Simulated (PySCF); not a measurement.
Gas-phase reaction: 3 CH3NH2 + 3 InH + C4H10 (isobutane) = In(CH3)3.NH3 + 2 In(CH3)2NH2

Computed with PySCF and rigid-rotor harmonic-oscillator thermochemistry at 1 bar. † marks an energy on the PBE0/def2-TZVP geometry and frequencies. MP2 and CCSD(T) freeze the core. All species are closed-shell singlets. B3LYP is the form with VWN-RPA correlation. In: scalar-relativistic def2 core potential, no spin-orbit coupling. Adducts (In(CH3)3.NH3) have no counterpoise correction, and HF, PBE, BLYP, B3LYP and PBE0 lack dispersion. Methyl groups turn as free rotors in In(CH3)2NH2. InH, In(CH3)3.NH3, In(CH3)2NH2: computed as isolated molecules; such fragments, hydroxides, amides, oligomers or adducts are transient or little studied in the gas. MP2 isn't extrapolated to the basis-set limit; its ΔH°(298 K) is -304.5 kJ in def2-SVP and -394.4 kJ in def2-TZVPP. CCSD(T) isn't extrapolated to the basis-set limit. The harmonic model lacks anharmonicity and excited electronic states, which grow with temperature; levels with a mode under 35 cm⁻¹ are left out. Internal rotation in CH3NH2, C4H10 (isobutane) is treated as a harmonic vibration of one conformer, which makes the entropy rough. Soft modes under 120 cm⁻¹ make the harmonic entropy rough for In(CH3)3.NH3, In(CH3)2NH2.

```csv
level,"ΔE electronic, kJ","ΔH°(298 K), kJ","ΔS°(298 K), J/K","ΔG°(2500 K), kJ"
B3LYP/def2-TZVP†,-207,-205,-424,663
BLYP/def2-TZVP†,-187,-185,-424,684
CCSD(T)/def2-SVP†,-222,-220,-424,649
HF/def2-TZVP†,-151,-149,-424,720
M06-2X/def2-TZVP†,-340,-338,-424,531
MP2/def2-SVP†,-306,-305,-424,564
PBE/def2-TZVP†,-272,-270,-424,598
LDA/def2-TZVP†,-377,-375,-424,494
ωB97X-V/def2-TZVP†,-331,-329,-424,540
```
ΔH° is lowest at LDA/def2-TZVP† and highest at HF/def2-TZVP†. No reference value is set beside these.
